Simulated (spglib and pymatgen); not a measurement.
Space group P6₃/mmc (No. 194); a = 4.8810 Å, b = 4.8810 Å, c = 8.2500 Å, α = 90.00°, β = 90.00°, γ = 120.00°

```
atom  site  symmetry       x       y       z
----  ----  --------  ------  ------  ------
Hf      4f       3m.  0.3333  0.6667  0.0665
Mn      6h       mm2  0.3415  0.1707  0.2500
Mn      2a      -3m.  0.0000  0.0000  0.0000
```

Describe the stacking of atomic layers parallel to (100) and the surface mesh of an ideal cut.

Surface mesh 4.881 Å × 8.250 Å, angle 90.0°, area 40.27 Å². The stacking repeats (up to a lateral shift) every 4.227 Å. Layers (atoms within 0.1 Å grouped), per mesh:

```
layer  height (Å)   atoms  gap to next (Å)
-----  ----------  ------  ---------------
1            0.02  Mn Hf2             0.70
2            0.72     Mn2             0.72
3            1.44     Mn2             0.72
4            2.17     Mn2             0.70
5            2.86  Hf2 Mn             1.39
```

The structure is the DFT-relaxed one (GGA, GGA+U or r2SCAN) of Materials Project entry mp-11449. (spglib and pymatgen; tolerance 0.01 Å.)
